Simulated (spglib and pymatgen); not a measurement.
Rb₂PdSe₁₆: a form to analyse

Space group P-4b2 (No. 117); a = b = 12.824 Å, c = 7.039 Å, α = β = γ = 90.00°

| atom | site | symmetry | x | y | z |
|---|---|---|---|---|---|
| Rb | 2c | 2.22 | 0.0000 | 0.5000 | 0.0000 |
| Rb | 2b | -4.. | 0.5000 | 0.5000 | 0.5000 |
| Pd | 2a | -4.. | 0.0000 | 0.0000 | 0.0000 |
| Se | 8i | 1 | 0.0775 | 0.3093 | 0.4131 |
| Se | 8i | 1 | 0.4655 | 0.3126 | 0.0333 |
| Se | 8i | 1 | 0.2898 | 0.2958 | 0.1280 |
| Se | 8i | 1 | 0.3088 | 0.0799 | 0.4108 |

### Question
List the strongest reflections for neutron radiation (λ = 1.5401 Å).

### Answer
Simulated powder pattern, neutron, λ = 1.5401 Å (kinematic, ideal powder, no thermal factors, coherent scattering alone; the 30 strongest lines at most, above 1 %, up to 2θ = 90°):

| 2θ (°) | d (Å) | I/Imax (%) | hkl |
|---|---|---|---|
| 15.92 | 5.560 | 34 | (111) |
| 23.31 | 3.812 | 19 | (221) |
| 25.28 | 3.520 | 41 | (002) |
| 25.32 | 3.514 | 100 | (311) |
| 29.75 | 3.000 | 43 | (212) |
| 30.61 | 2.918 | 24 | (401) |
| 31.41 | 2.845 | 68 | (411) |
| 35.85 | 2.502 | 47 | (322) |
| 37.95 | 2.368 | 23 | (511) |
| 43.62 | 2.073 | 19 | (432) |
| 44.64 | 2.028 | 35 | (620) |
| 44.83 | 2.020 | 19 | (611) |
| 46.30 | 1.959 | 16 | (323) |
| 48.55 | 1.873 | 54 | (413) |
| 50.25 | 1.814 | 40 | (550)+(710) |
| 50.40 | 1.809 | 17 | (612) |
| 51.99 | 1.757 | 26 | (622) |
| 52.01 | 1.756 | 27 | (711)+(551) |
| 53.97 | 1.697 | 22 | (204) |
| 54.57 | 1.680 | 31 | (632) |
| 58.53 | 1.575 | 19 | (722) |
| 58.82 | 1.568 | 18 | (613) |
| 60.37 | 1.532 | 21 | (414) |
| 63.74 | 1.458 | 21 | (751) |
| 64.18 | 1.449 | 23 | (812)+(742) |
| 68.17 | 1.374 | 23 | (534) |
| 73.81 | 1.282 | 21 | (10 0 0)+(860) |
| 78.19 | 1.221 | 16 | (942) |
| 85.12 | 1.138 | 25 | (943) |
| 89.84 | 1.091 | 19 | (11 2 2)+(10 5 2) |

The structure is the DFT-relaxed one (GGA, GGA+U or r2SCAN) of Materials Project entry mp-31292. (spglib and pymatgen; tolerance 0.01 Å.)
